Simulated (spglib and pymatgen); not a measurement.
This cell was written in a non-standard basis with a shifted origin.

```xyz
12
Lattice="12.3424 0.0000 0.0000 0.0000 4.1922 5.7238 -12.3424 0.0000 5.7238" Properties=species:S:1:pos:R:3 pbc="T T T"
As    -0.3326     4.1858     7.5816
As     6.2758     2.0897     4.7198
As     5.8386     4.1858     6.1539
As     0.1045     2.0897     3.2920
Cu     4.0412     4.1858     7.6659
Cu    10.2124     4.1858     6.0696
Cu     1.9020     2.0897     4.8040
Cu     8.0732     2.0897     3.2078
Te     8.0944     4.1858     7.5084
Te     1.9232     4.1858     6.2272
Te     4.0199     2.0897     3.3653
Te    -2.1513     2.0897     4.6465
```

What is the symmetry of this crystal? Give space group, standard cell and sites.

Orthorhombic, point group mmm, Pearson symbol oP12; the primitive cell holds 12 atoms. Sites, in one of the equivalent choices of origin:

Space group Pnma (No. 62); a = 12.342 Å, b = 4.192 Å, c = 5.724 Å, α = β = γ = 90.00°

```json
[
 {"atom": "Cu", "site": "4c", "symmetry": ".m.", "x": "0.1633", "y": "0.7500", "z": "0.3894"},
 {"atom": "Te", "site": "4c", "symmetry": ".m.", "x": "0.1651", "y": "0.2500", "z": "0.6381"},
 {"atom": "As", "site": "4c", "symmetry": ".m.", "x": "0.0177", "y": "0.7500", "z": "0.1253"}
]
```

Coordinates from mp-1184180 of the Materials Project (computed, not measured). Worked out with spglib and pymatgen to 0.01 Å.
